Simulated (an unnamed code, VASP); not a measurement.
# Cross-check of Ga8AsP7 (GaAsP) between VASP and the unnamed code

Wanted: the spread between two codes on one cell, functional and k mesh. The cell is invented: As first built, before any earlier steps moved the atoms: 7 of 8 As sites hold P, ordered to mimic a random alloy; start cell by Vegard's rule. It may not be a known or stable phase. The cell comes out of the VASP series on this material, whose earlier steps may have relaxed, scaled or displaced it; both programs get it as it stands.

Method: plane waves, with VASP 6.6.1 beside it; single point at LDA, in the unnamed code.

## 1. Set-up

The structure is cubic, space group F-43m (No. 216). Conventional cell: a = 10.831 Å, b = 10.831 Å, c = 10.831 Å, α = 90.00°, β = 90.00°, γ = 90.00°. Nearest to Ga lie 4 P at 2.34 to 2.35 Å. Nearest to Ga lie 3 P at 2.33 Å and 1 As at 2.39 Å. P has 4 Ga at 2.34 Å nearest. Nearest to P lie 4 Ga at 2.33 to 2.35 Å. As has 4 Ga at 2.39 Å nearest. As first built, before any earlier steps moved the atoms: 7 of 8 As sites hold P, ordered to mimic a random alloy; start cell by Vegard's rule. Farther neighbours are not listed.

## 2. The unnamed code: single point, LDA

The unnamed code runs on its default PAW (the set named soft_2) files.

A single point gives forces, pressure and levels at one fixed geometry, so differences don't come from the geometry; what else differs is listed under the comparison.

input.yaml reads:

```yaml
crystal:
  lattice:
    - [0.0, 5.41573513, 5.41573513]
    - [5.41573513, 0.0, 5.41573513]
    - [5.41573513, 5.41573513, 0.0]
  atoms:
    - { symbol: Ga, position: [0.00011288, 0.00011288, 0.00011288] }
    - { symbol: Ga, position: [0.00011288, 0.00011288, 0.49966136] }
    - { symbol: Ga, position: [0.00011288, 0.49966136, 0.00011288] }
    - { symbol: Ga, position: [0.00720103, 0.49759966, 0.49759966] }
    - { symbol: Ga, position: [0.49966136, 0.00011288, 0.00011288] }
    - { symbol: Ga, position: [0.49759966, 0.00720103, 0.49759966] }
    - { symbol: Ga, position: [0.49759966, 0.49759966, 0.00720103] }
    - { symbol: Ga, position: [0.49759966, 0.49759966, 0.49759966] }
    - { symbol: P, position: [0.125, 0.125, 0.125] }
    - { symbol: P, position: [0.12493353, 0.12493353, 0.62506647] }
    - { symbol: P, position: [0.12493353, 0.62506647, 0.12493353] }
    - { symbol: P, position: [0.12493353, 0.62506647, 0.62506647] }
    - { symbol: P, position: [0.62506647, 0.12493353, 0.12493353] }
    - { symbol: P, position: [0.62506647, 0.12493353, 0.62506647] }
    - { symbol: P, position: [0.62506647, 0.62506647, 0.12493353] }
    - { symbol: As, position: [0.625, 0.625, 0.625] }
hamiltonian:
  xc: lda
  pseudopotentials: { kind: paw }
kpoints:
  mp_grid: { grid: [4, 4, 4] }
scf:
  occupations: { method: gaussian, width: 0.02 }
  n_extra_bands: 8
output:
  forces: true
  stress: true
  eigenvalues: true
```

The run is started by

```sh
> dft run input.yaml --threads 4 --pin off --max-ram 9216MiB --backend cpu --events-out ev --progress --plain --runs-dir out
```

Numbers of over 12 decimals in the logs are rounded to 6 here.

The program printed:

```text
scf.n_extra_bands = 8 over 77 filled bands (N_el = 154.0): the run solves 85 bands
Engine: dft, aarch64-unknown-linux-gnu
Pseudopotentials: kind: paw
Pseudopotential: Ga, paw, valence charge 13, recommended cutoff 420 eV (normal), Ga.paw
Pseudopotential: P, paw, valence charge 5, recommended cutoff 420 eV (normal), P.paw
Pseudopotential: As, paw, valence charge 15, recommended cutoff 420 eV (normal), As.paw
Functional definition: SPW92
  exchange = slater_x
  correlation = pw_c
Crystal: 16 atoms, lattice volume = 317.689 Å³
Basis set: ecut = 420 eV, 6183 PW (Γ)
Bands: 85, of which v1, the nominal top of the filled ones, is band 77 counted from 1 (76 counted from 0)
Symmetry: 24 space group operations
Space group: F-43m (ITA 216), of the structure as read, at distance tolerance 6.8e-5 Å
k-points: 8 of 64 (time reversal used)
Non-local potential: Ga, projectors of the file, l = 0: 2, l = 1: 2, l = 2: 3, l = 3: 1
Non-local potential: P, projectors of the file, l = 0: 2, l = 1: 2, l = 2: 2
Non-local potential: As, projectors of the file, l = 0: 2, l = 1: 2, l = 2: 3, l = 3: 1
PAW form: soft (Blöchl's): semilocal exchange-correlation on the pseudo side does not see the compensation charge
PAW frozen core: Ga, regenerated for the run's functional, and the local potential with it (the file was generated under x = pbe(κ = 0.804, μ = 0.219515), c = pbe(β = 0.066725))
PAW frozen core: P, regenerated for the run's functional, and the local potential with it (the file was generated under x = pbe(κ = 0.804, μ = 0.219515), c = pbe(β = 0.066725))
PAW frozen core: As, regenerated for the run's functional, and the local potential with it (the file was generated under x = pbe(κ = 0.804, μ = 0.219515), c = pbe(β = 0.066725))
PAW one-centre angular grid: Ga, 590 points (default); XC on 64 Gauss nodes
PAW one-centre angular grid: P, 110 points (default); XC on 64 Gauss nodes
PAW one-centre angular grid: As, 590 points (default); XC on 64 Gauss nodes
Initial density: superposition of atomic densities (neutral atoms: chi_scale 0, normalization atom), corrected by the library's trained network
Initial wavefunctions: pseudopotential atomic-orbital guess
Functional: x = slater, c = lda
SCF iter   1: F=—  HF=-39517.634046 eV  |F-HF|=—  |Δ(HF+E_count)|=         —  Δρ=6.66e-3  dr2=1.24e-1  ethr=1.77e-3  ⟨swp⟩=7.9  Hψ=3221  notcnv=0
preconditioner: auto → Resta (q_TF=auto, 2.418 Å⁻¹)  ε∞=4.6  [insulator: Δε(μ)=1.189 eV  Ē_g=13.240 eV  σ=0.020 eV  W_gap=1.00  n_scr=64 (ndim 8)  ℏωp=25.0 eV  f_vac=0.015  D(μ)=0.00/eV (n_scr^D=0)  ε∞_Penn≈4.6]
SCF iter   2: F=—  HF=-39517.597825 eV  |F-HF|=—  |Δ(HF+E_count)|=   3.62e-2  Δρ=3.15e-3  dr2=2.79e-2  ethr=8.04e-5  ⟨swp⟩=2.6  Hψ=1025  notcnv=0  defer=20
SCF iter   3: F=—  HF=-39517.591136 eV  |F-HF|=—  |Δ(HF+E_count)|=   6.69e-3  Δρ=8.33e-4  dr2=1.40e-3  ethr=1.81e-5  ⟨swp⟩=2.9  Hψ=1037  notcnv=0  defer=20
SCF iter   4: F=—  HF=-39517.590365 eV  |F-HF|=—  |Δ(HF+E_count)|=   7.71e-4  Δρ=3.22e-4  dr2=3.24e-4  ethr=9.11e-7  ⟨swp⟩=2.0  Hψ=1255  notcnv=0  defer=20
SCF iter   5: F=—  HF=-39517.590330 eV  |F-HF|=—  |Δ(HF+E_count)|=   3.45e-5  Δρ=9.41e-5  dr2=3.22e-5  ethr=2.10e-7  ⟨swp⟩=2.0  Hψ=1224  notcnv=0  defer=20
SCF iter   6: F=—  HF=-39517.590308 eV  |F-HF|=—  |Δ(HF+E_count)|=   2.22e-5  Δρ=1.67e-5  dr2=1.31e-6  ethr=2.09e-8  ⟨swp⟩=2.0  Hψ=1281  notcnv=0  defer=20
SCF iter   7: F=—  HF=-39517.590308 eV  |F-HF|=—  |Δ(HF+E_count)|=   3.00e-7  Δρ=6.76e-6  dr2=1.62e-7  ethr=8.48e-10  ⟨swp⟩=3.0  Hψ=1306  notcnv=0  defer=20
SCF iter   8: F=-39517.590308 eV  HF=-39517.590308 eV  |F-HF|=3.94e-9  |Δ(HF+E_count)|=   5.20e-8  Δρ=1.81e-6  dr2=1.01e-8  ethr=6.49e-11  ⟨swp⟩=11.2  Hψ=3343  notcnv=0
SCF 1 converged in 8 iterations: F = -39517.590308 eV  dr2 = 1.01e-8
  greatest PAW one-centre occupation: 0.999 electrons in one spin orbital (limit 2), on the As atom at site 15 (counted from 0), in its partial waves of l = 2
SCF converged after 8 iterations
Free energy (F): -39517.590308 eV
Harris-Foulkes:  -39517.590308 eV  (|F-HF|=3.94e-9)
Internal energy: -39517.590308 eV  (E = F + TS)
E sigma→0 (E₀):  -39517.590308 eV
Fermi energy:    8.056599 eV
--- Per-component energies (eV) ---
  E_band       = -724.344845
  E_kinetic    = 1534.921077
  E_local      = -19585.238604  (includes V_loc(G=0)·N_el)
  E_nonlocal   = 2995.672734
  E_hartree    = 9226.292177
  E_xc         = -1063.002537
  E_vxc        = -981.433032  (∫ρ·V_xc dr)
  E_paw        = -20836.173345  (= ΣΔE_a)
  E_vpaw       = -3140.846763  (= ΣTr[D̂ρ^β])
  E_aug_tail   = -0.000942  (compensation charges beyond the density's cutoff)
  E_ewald      = -11806.785397
  E_core_change = 16.724530  (= ΣΔE_core)
  E_smearing   = -0.000000  (= −TS)
  E_closure    = 0.000000  (closes the sum)
  Σ components = -39517.590308   (vs F -39517.590308, Δ=0.00e0)
--- Forces (eV/Å), atoms counted from 1 ---
  atom   1  Ga     0.00634709     0.00634709     0.00634709
  atom   2  Ga    -0.00634709    -0.00634709     0.00634709
  atom   3  Ga    -0.00634709     0.00634709    -0.00634709
  atom   4  Ga     0.01505448    -0.01505448    -0.01505448
  atom   5  Ga     0.00634709    -0.00634709    -0.00634709
  atom   6  Ga    -0.01505448     0.01505448    -0.01505448
  atom   7  Ga    -0.01505448    -0.01505448     0.01505448
  atom   8  Ga     0.01505448     0.01505448     0.01505448
  atom   9  P     -0.00000000     0.00000000    -0.00000000
  atom  10  P     -0.00000000     0.00000000    -0.01196686
  atom  11  P     -0.00000000    -0.01196686    -0.00000000
  atom  12  P      0.01196686     0.00000000    -0.00000000
  atom  13  P     -0.01196686     0.00000000     0.00000000
  atom  14  P     -0.00000000     0.01196686     0.00000000
  atom  15  P     -0.00000000     0.00000000     0.01196686
  atom  16  As    -0.00000000     0.00000000    -0.00000000
  max |Σ_I F_I| component: 2.52e-16 eV/Å
--- Stress (GPa, compression-positive) ---
        0.066768       0.000000      -0.000000
        0.000000       0.066768       0.000000
       -0.000000       0.000000       0.066768
  P = ⅓ Tr σ = 0.0668 GPa (0.668 kbar)
--- Band table (eV; the first three rows and the last of 8) ---
  k-point 0: bands = [... 73 lower, 6.3477, 7.4375, 7.4375, 7.4375, 8.6753, 8.8939, 8.8939, 8.9045, ... 4 higher]
  k-point 1: bands = [... 73 lower, 6.3729, 6.3729, 7.1904, 7.1904, 9.0056, 9.0676, 9.1292, 9.1292, ... 4 higher]
  k-point 2: bands = [... 73 lower, 6.6346, 6.6346, 6.8088, 6.8088, 9.3670, 9.4437, 9.6107, 9.6449, ... 4 higher]
  k-point 7: bands = [... 73 lower, 6.0016, 6.0139, 6.0887, 6.2044, 10.5182, 10.5347, 10.5892, 10.6615, ... 4 higher]
```

The job ended after 6.4 s (4 threads of Arm Neoverse V2, shared host; peak memory 0.85 GiB; 21 s of CPU time).

The run ends at a pressure of 0.07 GPa, with forces up to 0.026 eV/Å.

(Part 1 of 2 ends here.)

[Lines on the potential files, build, host, timing and source positions are cut from VASP's logs without a mark.]

[Logs are printed without paths, hosts, clocks, repeated set-up lines and the standing remarks that a program may print on its own settings, such as how far it seeks lower states.]

[Hosts, paths, dates, database ids (printed as entryN), source tags and the programs' standing remarks are cut or masked in the printed files.]
